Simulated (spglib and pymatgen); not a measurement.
```cif
data_Ho3Se6Tl3
_chemical_formula_sum 'Ho3 Tl3 Se6'
_space_group_name_H-M_alt 'R-3m :H'
_space_group_IT_number 166
_space_group_name_Hall '-R 3 2"'
_cell_length_a 4.14704
_cell_length_b 4.14704
_cell_length_c 23.21408
_cell_angle_alpha 90.000
_cell_angle_beta 90.000
_cell_angle_gamma 120.000
loop_
_atom_site_label
_atom_site_type_symbol
_atom_site_symmetry_multiplicity
_atom_site_Wyckoff_symbol
_atom_site_fract_x
_atom_site_fract_y
_atom_site_fract_z
_atom_site_occupancy
Ho1 Ho 3 a 0.00000 0.00000 0.00000 1
Tl1 Tl 3 b 0.00000 0.00000 0.50000 1
Se1 Se 6 c 0.00000 0.00000 0.26575 1
```

Question: With the formal charges Ho +3, Tl +1, Se -2, give the electrostatic site potentials and the Ewald energy per formula unit.

Answer: Ewald energy -74.27 eV per HoTlSe2 (-7166 kJ/mol). Potentials: Ho (3a) -22.91 V, Tl (3b) -9.98 V, Se (6c) 17.45 V (zero of potential: the cell average). This is the point-charge term alone, without repulsion, polarisation or covalency.

The structure is the DFT-relaxed one (GGA, GGA+U or r2SCAN) of Materials Project entry mp-569178. Analysis: spglib and pymatgen, 0.01 Å.
